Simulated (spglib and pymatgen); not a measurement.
Tb₂Te₄O₁₁: a form to analyse

Given:

```cif
data_O22Tb4Te8
_chemical_formula_sum 'Tb4 Te8 O22'
_space_group_name_H-M_alt 'P 1'
_space_group_IT_number 1
_cell_length_a 6.70928
_cell_length_b 6.70928
_cell_length_c 16.11953
_cell_angle_alpha 104.511
_cell_angle_beta 104.511
_cell_angle_gamma 44.936
loop_
_space_group_symop_operation_xyz
  'x, y, z'
loop_
_atom_site_label
_atom_site_type_symbol
_atom_site_fract_x
_atom_site_fract_y
_atom_site_fract_z
_atom_site_occupancy
Tb1 Tb 0.86650 0.37030 0.03660 1
Tb2 Tb 0.13350 0.62970 0.96340 1
Tb3 Tb 0.62970 0.13350 0.46340 1
Tb4 Tb 0.37030 0.86650 0.53660 1
Te1 Te 0.40030 0.84270 0.19940 1
Te2 Te 0.59970 0.15730 0.80060 1
Te3 Te 0.15730 0.59970 0.30060 1
Te4 Te 0.84270 0.40030 0.69940 1
Te5 Te 0.84710 0.40950 0.37330 1
Te6 Te 0.15290 0.59050 0.62670 1
Te7 Te 0.59050 0.15290 0.12670 1
Te8 Te 0.40950 0.84710 0.87330 1
O1 O 0.14980 0.85020 0.25000 1
O2 O 0.85020 0.14980 0.75000 1
O3 O 0.79690 0.90890 0.33210 1
O4 O 0.20310 0.09110 0.66790 1
O5 O 0.09110 0.20310 0.16790 1
O6 O 0.90890 0.79690 0.83210 1
O7 O 0.39230 0.55970 0.40340 1
O8 O 0.60770 0.44030 0.59660 1
O9 O 0.44030 0.60770 0.09660 1
O10 O 0.55970 0.39230 0.90340 1
O11 O 0.95970 0.18170 0.45470 1
O12 O 0.04030 0.81830 0.54530 1
O13 O 0.81830 0.04030 0.04530 1
O14 O 0.18170 0.95970 0.95470 1
O15 O 0.31760 0.18800 0.87290 1
O16 O 0.68240 0.81200 0.12710 1
O17 O 0.81200 0.68240 0.62710 1
O18 O 0.18800 0.31760 0.37290 1
O19 O 0.75120 0.66460 0.94610 1
O20 O 0.24880 0.33540 0.05390 1
O21 O 0.33540 0.24880 0.55390 1
O22 O 0.66460 0.75120 0.44610 1
```

Reduce this cell to its standard setting and name the space group.

Monoclinic, point group 2/m, Pearson symbol mS68; the primitive cell holds 34 atoms. Sites, in one of the equivalent choices of origin:

Space group C2/c (No. 15); a = 12.400 Å, b = 5.128 Å, c = 16.120 Å, α = 90.00°, β = 105.73°, γ = 90.00°

```
atom  site  symmetry       x       y       z
----  ----  --------  ------  ------  ------
Tb      8f         1  0.1184  0.7481  0.0366
Te      8f         1  0.1215  0.2788  0.1994
Te      8f         1  0.3717  0.2188  0.1267
O       4e         2  0.0000  0.1498  0.2500
O       8f         1  0.1471  0.0560  0.6679
O       8f         1  0.0240  0.4163  0.0966
O       8f         1  0.4293  0.3890  0.0453
O       8f         1  0.2472  0.4352  0.1271
O       8f         1  0.2921  0.0433  0.5539
```

The structure is the DFT-relaxed one (GGA, GGA+U or r2SCAN) of Materials Project entry mp-31245. Analysis: spglib and pymatgen, 0.01 Å.
